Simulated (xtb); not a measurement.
xtb input:

```bash
xtb mol.xyz --gfn 2 --sp --chrg 0 --uhf 0
```
mol.xyz:
```
12

O      0.03473276     1.37121049    -0.15560271
C     -0.00200346     0.03729429     0.36420643
H      0.87645921     1.77193603     0.08647695
H      0.00910207     0.07921401     1.46234454
C     -1.31970711    -0.56309653    -0.08808575
C      1.19986002    -0.76878590    -0.10984398
H     -1.35501537    -0.61456154    -1.17813230
H      1.21076781    -0.82473828    -1.20020714
H     -2.15396266     0.04997558     0.25341600
H      2.13534819    -0.30892154     0.21970999
H     -1.44042888    -1.57076510     0.31269607
H      1.17097078    -1.78429425     0.29085725
```

Q: What final total energy does it print?

A: -14.56130 Eh (GFN2-xTB).
